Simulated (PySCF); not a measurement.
Isomers of C2H5NO. Gas-phase values, no solvent. One relaxed conformer stands for each flexible species; it need not be the lowest. Strings in code marks are SMILES.

The numbers are results of PBE-D3(BJ)/def2-TZVP // B3LYP-D3(BJ)/def2-TZVP in PySCF, not measurements. All candidates: neutral, multiplicity 1. 

```yaml
HOMO–LUMO gap: 5.30 eV
HOMO: -5.66 eV
LUMO: -0.36 eV
```

**Question.** Say which member has these values.
A) `[H]/N=C/CO` (N–C–C–O torsion 0°, C–C–O–H torsion 0°)
B) `CC(N)=O`
C) `C/N=C/O` (N–C–O–H torsion 0°)
D) `[H]/N=C\OC` (C–O–C–N torsion 0°)

**Answer.** B, `CC(N)=O`. The others give `[H]/N=C\OC` (C–O–C–N torsion 0°): 5.90 eV, -6.45 eV, -0.55 eV; `C/N=C/O` (N–C–O–H torsion 0°): 5.63 eV, -6.18 eV, -0.55 eV; `[H]/N=C/CO` (N–C–C–O torsion 0°, C–C–O–H torsion 0°): 4.60 eV, -6.16 eV, -1.56 eV
